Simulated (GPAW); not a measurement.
```
CELL_PARAMETERS angstrom
     -2.02605     2.02605     3.80107
      2.02605    -2.02605     3.80107
      2.02605     2.02605    -3.80107
ATOMIC_POSITIONS crystal
  Li 0.74565 0.25446 0.48761
  Li 0.25162 0.74333 0.51199
  Li 0.51140 0.48653 0.99109
  Au 0.99133 0.01568 0.00931
```

Computed with LDA (Perdew-Wang 92), GPAW PAW datasets LDA (gpaw-data 1.0.1) (plane waves; GPAW).

The set-up and first iterations of a GPAW log for Li₃Au (P1, 4 atoms in the cell):

```
Input parameters:
  convergence: {density: 1e-05,
                energy: 1e-05}
  kpts: {gamma: True,
         size: (7, 7, 8)}
  maxiter: 120
  mode: {ecut: 550.0,
         name: pw}
  nbands: -8
  occupations: {name: methfessel-paxton,
                order: 0,
                width: 0.1}
  symmetry: {symmorphic: False,
             tolerance: 0.0005}

species:
  Li:
    name: Lithium
    Z: 3.0
    valence: 1
    core: 2
    charge: 0.0
    file: Li.LDA.gz

    # Using partial waves for Li as LCAO basis

  Au:
    name: Gold
    Z: 79.0
    valence: 11
    core: 68
    charge: 0.0
    file: Au.LDA.gz

    # Using partial waves for Au as LCAO basis

Reference energy: -516912.399322  # eV

Spin-paired calculation

Convergence criteria:
 Maximum [total energy] change in last 3 cyles: 1e-05 eV / valence electron
 Maximum integral of absolute [dens]ity change: 1e-05 electrons / valence electron
   [... lines left out ...]
  width: 0.1000  # eV
  order: 0

Eigensolver

Densities:
  Coarse grid: 27*27*27 grid
  Fine grid: 54*54*54 grid
  Total Charge: 0.000000

Density mixing:
  Method: separate
  Backend: pulay
  Linear mixing parameter: 0.05
  old densities: 5
  Damping of long wavelength oscillations: 50

Hamiltonian:
  XC and Coulomb potentials evaluated on a 54*54*54 grid
  External potential:
    NoExternalPotential

Number of atoms: 4
Number of atomic orbitals: 21
Number of bands in calculation: 15
Number of valence electrons: 14
Bands to converge: occupied

Density initialized from atomic densities
  15 bands from LCAO basis set

Atomic positions and initial magnetic moments

Positions:
   0 Li    -0.007233    1.983086    1.948041    ( 0.0000,  0.0000,  0.0000)
   1 Li     2.033536    0.041119    1.835746    ( 0.0000,  0.0000,  0.0000)
   2 Li    -0.068454    0.032338    3.827073    ( 0.0000,  0.0000,  0.0000)
   3 Au     0.068201   -0.030492   -0.008720    ( 0.0000,  0.0000,  0.0000)

Unit cell:
           periodic     x           y           z      points  spacing
  1. axis:    yes   -2.026050    2.026050    3.801070    27     0.1324
  2. axis:    yes    2.026050   -2.026050    3.801070    27     0.1324
  3. axis:    yes    2.026050    2.026050   -3.801070    27     0.1061

  Lengths:   4.760030   4.760030   4.760030
  Angles:  129.617889 129.617889  74.018374

Effective grid spacing dv^(1/3) = 0.1469
     iter     time        total  log10-change:
                         energy   eigst   dens
iter:   1 --:--:--   -14.276959
iter:   2 --:--:--   -13.476440   -1.98  -0.93
iter:   3 --:--:--   -12.107758   -0.75  -1.02
iter:   4 --:--:--   -12.080490   -1.80  -1.50
iter:   5 --:--:--   -12.077755   -2.21  -1.62
iter:   6 --:--:--   -12.038611   -2.36  -1.92
iter:   7 --:--:--   -12.046772   -3.14  -2.19
iter:   8 --:--:--   -12.038802   -3.29  -2.18
iter:   9 --:--:--   -12.037493   -3.61  -2.52
iter:  10 --:--:--   -12.037477   -4.87  -2.84
iter:  11 --:--:--   -12.037571c  -4.62  -2.83
iter:  12 --:--:--   -12.037579c  -4.77  -2.83
iter:  13 --:--:--   -12.037618c  -5.60  -3.17
iter:  14 --:--:--   -12.037562c  -5.73  -3.11
iter:  15 --:--:--   -12.037581c  -5.49  -3.01
iter:  16 --:--:--   -12.037578c  -6.62  -3.17
```

Problem. Will this run converge, and how will it end?

Solution. The run converged in 25 iterations. Convergence of the loop says nothing yet on basis, mesh or lower states. It ends on: free energy E − TS (from the program's reference atoms) -12.0407 eV; Fermi level (on the code's own zero) 3.22 eV; pressure -2.65 GPa; largest force (vector length) 0.219 eV/Å. The log goes on:

```
iter:  17 --:--:--   -12.037559c  -5.87  -3.18
iter:  18 --:--:--   -12.037558c  -7.04  -3.72
iter:  19 --:--:--   -12.037557c  -6.61  -3.96
iter:  20 --:--:--   -12.037557c  -7.93c -4.13
iter:  21 --:--:--   -12.037557c  -7.81c -4.20
iter:  22 --:--:--   -12.037557c  -8.19c -4.38
iter:  23 --:--:--   -12.037557c  -7.77c -4.58
iter:  24 --:--:--   -12.037557c  -8.74c -4.96
iter:  25 --:--:--   -12.037557c  -9.07c -5.17c
Converged after 25 iterations.

Dipole moment: (-1.238764, 0.773263, -0.108263) |e|*Ang

Energy contributions relative to reference atoms: (reference = -516912.399322)

Kinetic:         -8.736211
Potential:       +7.407630
External:        +0.000000
XC:             -10.830380
Entropy (-ST):   -0.006246
Local:           +0.124527
SIC:             +0.000000
--------------------------
Free energy:    -12.040681
Extrapolated:   -12.037557

Showing only first 2 kpts
 Kpt  Band  Eigenvalues  Occupancy
  0     5     -0.74135    2.00000
  0     6      5.61265    0.00000
  0     7      7.28291    0.00000
  0     8      7.33300    0.00000

  1     5     -0.81896    2.00000
  1     6      5.85143    0.00000
  1     7      6.21684    0.00000
  1     8      6.45626    0.00000

Fermi level: 3.22022

No gap
No difference between direct/indirect transitions
Energy (eV): -12.037557

Forces in eV/Ang:
  0 Li    0.05790    0.15010   -0.08569
  1 Li    0.00528   -0.15325    0.15596
  2 Li    0.13244   -0.07278   -0.07662
  3 Au   -0.19557    0.07588    0.00637

Stress tensor:
     0.015901     0.000351     0.000768
     0.000351     0.014464     0.001764
     0.000768     0.001764     0.019222
Stress (GPa, Voigt): [2.5476 2.3174 3.0797 0.2826 0.123  0.0562]
```

For comparison: a first run (DFT PBEsol, plane waves, GPAW PAW datasets PBEsol (made by gpaw-setup)) was changed to give this one (xc: PBEsol → LDA; potentials: GPAW PAW datasets LDA (gpaw-data 1.0.1)), and from it to this one the pressure goes from -0.92 to -2.65 GPa and the largest force goes from 0.240 to 0.219 eV/Å.

The starting cell comes from a database of computed structures (which also holds hypothetical and non-ambient phases and stackings), without a prior relaxation at this level. Its atoms were displaced at random from the sites of space group no. 139. Spin-orbit coupling is off.

The run was DFT LDA (Perdew-Wang 92), plane waves, GPAW PAW datasets LDA (gpaw-data 1.0.1). Main settings of its input:

| key | value |
|---|---|
| mode | pw |
| ecut | 550 eV |
| xc | LDA |
| kpts | 7 7 8 |
| mesh shift (steps) | 0 0 0 |
| occupations.name | methfessel-paxton |
| occupations.width | 0.1 eV |
| occupations.order | 0 |
| nbands | -8 |
| convergence.density | 1e-05 e/electron |
| convergence.energy | 1e-05 eV/electron |
| symmetry.symmorphic | false |
